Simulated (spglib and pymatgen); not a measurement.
Simulated powder pattern, Cu Kα1, λ = 1.54056 Å (kinematic, ideal powder, no thermal factors, no anomalous dispersion; the 14 strongest lines at most, above 1 %, up to 2θ = 90°):

| 2θ (°) | I/Imax (%) |
|---|---|
| 15.55 | 23 |
| 19.36 | 15 |
| 20.42 | 14 |
| 21.91 | 100 |
| 23.59 | 34 |
| 23.62 | 73 |
| 24.53 | 96 |
| 25.75 | 14 |
| 29.06 | 14 |
| 31.40 | 25 |
| 35.52 | 30 |
| 36.33 | 21 |
| 38.86 | 19 |
| 43.30 | 14 |

**Question.** Pick the candidate that matches the pattern.
A) MgH2(SeO4)2, P2₁/c (No. 14), a = 5.2122 Å, b = 8.6906 Å, c = 8.5728 Å, α = γ = 90.00°, β = 118.47°
B) MgH12(BrO3)2, C2/m (No. 12), a = 10.5683 Å, b = 7.5554 Å, c = 6.3026 Å, α = γ = 90.00°, β = 93.65°
C) NiH2SeO5, C2/c (No. 15), a = 6.8791 Å, b = 8.0380 Å, c = 7.4939 Å, α = γ = 90.00°, β = 117.22°
D) MgMoH2O5, P-1 (No. 2), a = 5.6402 Å, b = 5.8043 Å, c = 6.8788 Å, α = 100.65°, β = 95.14°, γ = 106.13°

**Answer.** A, MgH2(SeO4)2, P2₁/c (No. 14), a = 5.2122 Å, b = 8.6906 Å, c = 8.5728 Å, α = γ = 90.00°, β = 118.47°

Other candidates: MgMoH2O5, DFT-relaxed, Materials Project mp-24620; NiH2SeO5, DFT-relaxed, Materials Project mp-23968; MgH12(BrO3)2, DFT-relaxed, Materials Project mp-1190888.

Structure: Materials Project mp-24546, relaxed with DFT. Analysis: spglib and pymatgen, 0.01 Å.
